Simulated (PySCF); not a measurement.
Gas-phase reaction: 2 InHCl2 + 2 Cl ⇌ 2 InCl3 + H2

Computed with PySCF and rigid-rotor harmonic-oscillator thermochemistry at 1 bar. † marks an energy on the PBE0/def2-TZVP geometry and frequencies. CCSD(T) freezes the core. Open shells (unrestricted): Cl (multiplicity 2); the rest are closed-shell singlets. Spin-orbit splitting is ignored; it lowers the true energy and changes the entropy of Cl. In: scalar-relativistic def2 core potential, no spin-orbit coupling. InHCl2: computed as isolated molecules; such fragments, hydroxides, amides, oligomers or adducts are transient or little studied in the gas. CCSD(T) isn't extrapolated to the basis-set limit.

HF/def2-TZVP† gives ΔH°(298 K) = -441 kJ.

What do CCSD(T)/def2-TZVPP†, PBE/def2-TZVP†, ωB97X-V/def2-TZVP† give?

CCSD(T)/def2-TZVPP†: -569 kJ; PBE/def2-TZVP†: -591 kJ; ωB97X-V/def2-TZVP†: -584 kJ. For scale, ΔH°(298 K) is -441 kJ at this level, -589 kJ at ωB97M-V/def2-TZVP†, and runs from -652 to -441 kJ over the 18 levels computed.
